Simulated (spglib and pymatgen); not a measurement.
Sr(Ag2Sb)2 structure problem

A powder of Sr(Ag2Sb)2 is trigonal.

Simulated powder pattern, Mo Kα, λ = 0.71073 Å (kinematic, ideal powder, no thermal factors, no anomalous dispersion; the 18 strongest lines at most, above 1 %, up to 2θ = 45°):

| 2θ (°) | I/Imax (%) |
|---|---|
| 4.83 | 31 |
| 9.66 | 7.3 |
| 15.03 | 78 |
| 16.29 | 11 |
| 17.21 | 100 |
| 17.88 | 8.8 |
| 18.97 | 30 |
| 19.77 | 7.1 |
| 22.92 | 24 |
| 25.72 | 12 |
| 26.04 | 8.9 |
| 27.85 | 9.2 |
| 28.80 | 24 |
| 30.03 | 19 |
| 31.11 | 13 |
| 34.82 | 12 |
| 37.37 | 7.1 |
| 38.12 | 9.5 |

Assign Miller indices and find the cell.

Centring R, a = 4.7512 Å, b = 4.7512 Å, c = 25.3173 Å, α = 90.00°, β = 90.00°, γ = 120.00°. Lines: 4.83° (0003), 9.66° (0006), 15.03° (1 0 -1 7), 16.29° (0 1 -1 8), 17.21° (1 1 -2 0), 17.88° (1 1 -2 3), 18.97° (1 0 -1 10), 19.77° (1 1 -2 6), 22.92° (0 2 -2 7), 25.72° (0 2 -2 10), 26.04° (1 1 -2 12), 27.85° (1 0 -1 16), 28.80° (2 1 -3 7), 30.03° (3 0 -3 0), 31.11° (2 1 -3 10), 34.82° (2 2 -4 0), 37.37° (2 1 -3 16), 38.12° (1 3 -4 7). The structure behind the pattern has space group R-3m, hexagonal axes (No. 166); the lines alone need not fix it.

Coordinates from mp-1077980 of the Materials Project (computed, not measured). By spglib and pymatgen, symprec 0.01 Å.
